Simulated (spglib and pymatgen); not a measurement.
## TbInPt4 in F-43m

Space group F-43m (No. 216); a = b = c = 7.596 Å, α = β = γ = 90.00°

| atom | site | symmetry | x | y | z |
|---|---|---|---|---|---|
| Tb | 4c | -43m | 0.2500 | 0.2500 | 0.2500 |
| In | 4a | -43m | 0.0000 | 0.0000 | 0.0000 |
| Pt | 16e | .3m | 0.6254 | 0.6254 | 0.6254 |

In the conventional cell, repeated periodically, the Pt atom at (0.6254, 0.6254, 0.6254) of the first cell is removed; no atom relaxes.

**Question.** Give the symmetry of the changed crystal and its independent sites.

**Answer.** Trigonal, point group 3m (order 6, from 24), Pearson symbol hR23. Sites in one of the equivalent settings:

Space group R3m, hexagonal axes (No. 160); a = 10.743 Å, b = 10.743 Å, c = 13.157 Å, α = 90.00°, β = 90.00°, γ = 120.00°

```tsv
atom	site	symmetry	x	y	z
Tb	3a	3m	0.0000	0.0000	0.2500
In	3a	3m	0.0000	0.0000	0.0000
Pt	18c	1	0.0006	0.2503	0.1249
Pt	9b	.m	0.5000	0.5000	0.6254
Tb	9b	.m	0.5000	0.5000	0.2500
In	9b	.m	0.0000	0.5000	0.0000
Pt	9b	.m	0.1672	0.0836	0.4582
Pt	9b	.m	0.5006	0.2503	0.1249
```

Coordinates from mp-1024984 of the Materials Project (computed, not measured). (spglib and pymatgen; tolerance 0.01 Å.)
